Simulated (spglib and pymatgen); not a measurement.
EuGa₂ in Imma

Space group Imma (No. 74); a = 4.557 Å, b = 7.554 Å, c = 7.673 Å, α = 90.00°, β = 90.00°, γ = 90.00°

```tsv
atom	site	symmetry	x	y	z
Eu	4e	mm2	0.0000	0.2500	0.4556
Ga	8h	m..	0.0000	0.5618	0.1610
```

All Eu atoms are moved by 0.15 Å along [010], the rest is kept.

Question: Give the symmetry of the changed crystal and its independent sites.

Answer: Orthorhombic, point group mm2 (order 4, from 8), Pearson symbol oI12. (No energy is implied.) Sites in one of the equivalent settings:

Space group Ima2 (No. 46); a = 4.5574 Å, b = 7.6728 Å, c = 7.5542 Å, α = β = γ = 90.00°

| atom | site | symmetry | x | y | z |
|---|---|---|---|---|---|
| Eu | 4b | m.. | 0.7500 | 0.2056 | 0.4801 |
| Ga | 4b | m.. | 0.2500 | 0.4110 | 0.3118 |
| Ga | 4b | m.. | 0.2500 | 0.0890 | 0.1882 |

The structure is the DFT-relaxed one (GGA, GGA+U or r2SCAN) of Materials Project entry mp-22317. Worked out with spglib and pymatgen to 0.01 Å.
